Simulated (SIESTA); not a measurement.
SIESTA 5.4.2, DFT, PBE, numerical atomic orbitals DZP, PseudoDojo PBE standard norm-conserving (rewritten from UPF to PSML): CdTe, long cell, atoms displaced (from the phase in space group 216, mp-406) (Cd4Te4), 8 atoms. Basis and mesh were picked for this test and aren't claimed converged.

```json
{
 "cell": "4.64, 4.64, 18.57 Å; 60, 60, 60°",
 "distance_to_the_nearest_atom": "2.76 to 2.84 Å",
 "task": "scf",
 "k mesh": "6×6×2",
 "PAO.BasisSize": "DZP",
 "PAO.EnergyShift": "0.01 Ry",
 "MeshCutoff": "300 Ry",
 "ElectronicTemperature": "300 K",
 "MaxSCFIterations": "200",
 "SCF.DM.Tolerance": "0.0001",
 "Diag.ParallelOverK": "true",
 "SolutionMethod": "diagon (default)",
 "Diag.Algorithm": "Divide-and-Conquer (default)",
 "SCF.H.Tolerance": "0.001 eV (default)",
 "SCF.Mixer.Variant": "stable (default)",
 "k-points": "46",
 "basis_orbitals": "148",
 "electrons": "144",
 "real_space_mesh": "40×40×160"
}
```

Settings of this run: SCF.Mixer.Method = Pulay, SCF.Mixer.Weight = 0.01, SCF.Mixer.History = 6, SCF.Mix = Hamiltonian, SCF.Mixer.Restart = 0, SCF.Mix.First = true; 2 ranks.

```
iteration   FreeEng (eV)     dDmax  dHmax (eV)
---------  -------------  --------  ----------
1          -30470.746932  1.363341   13.211494
2          -30471.369634  0.010796   12.855374
3          -30482.014295  0.390072    1.616059
4          -30478.671512  0.216967    7.520652
5          -30480.287675  0.067389    5.484832
6          -30480.456951  0.008327    5.295313
7          -30482.111010  0.196021    0.438259
8          -30482.096727  0.008022    0.668880
9          -30482.116369  0.013403    0.316096
10         -30482.121718  0.009856    0.038695
11         -30482.120178  0.004959    0.173744
12         -30482.121999  0.007253    0.002400
13         -30482.121999  0.000007    0.002262
14         -30482.122000  0.000028    0.002548
15         -30482.122000  0.000014    0.002350
16         -30482.122000  0.000068    0.001244
17         -30482.122000  0.000004    0.001237
18         -30482.122000  0.000051    0.001030
19         -30482.122000  0.000003    0.001001
20         -30482.122001  0.000065    0.000644
```

It converged after 20 SCF iterations.

Q: The cycle is slow. Which setting should be changed?

A: This is not unique; one that fits is SCF.Mixer.Weight = 0.25 (9 SCF iterations) or SCF.Mixer.Weight = 0.5 (9 SCF iterations) or SCF.Mixer.Weight = 0.35 (9 SCF iterations) or SCF.Mixer.Weight = 0.15 (10 SCF iterations), all else kept. The other changes of this size gave: SCF.Mixer.Weight = 0.05 (14); SCF.Mixer.Weight = 0.02 (17). The first change moves the result by: energy equal as printed, forces (largest component) 0.042 meV/Å, pressure under 0.001 GPa. Counts are of single runs.
